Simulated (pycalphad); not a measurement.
Effect of Mg content in Al-Cu-Mg

Computed with pycalphad from the COST 507 light-alloy database (1999), at 1 atm. The data set is of 1999 and partly superseded. Amounts are mole fractions of atoms. Kinetics are ignored, which matters at the lower temperatures.

Question: One of these alloys has its liquidus at 823 K, its solidus at 778 K, and holds fcc 0.60, SPHASE 0.33, TAU 0.08 at 425 K. Which?
A) Al-8.97Cu-11.55Mg (at.%)
B) Al-8.97Cu-7.7Mg (at.%)
C) Al-8.97Cu-3.85Mg (at.%)

Answer: A, Al-8.97Cu-11.55Mg (at.%). The others: Al-8.97Cu-3.85Mg (at.%), liquidus 862, solidus 776; Al-8.97Cu-7.7Mg (at.%), liquidus 844, solidus 776

Database names, with the compositions (at.%) that they take in these runs: SPHASE: Al 50 Cu 25 Mg 25; TAU: Al 49-51 Mg 39 Cu 9-11.
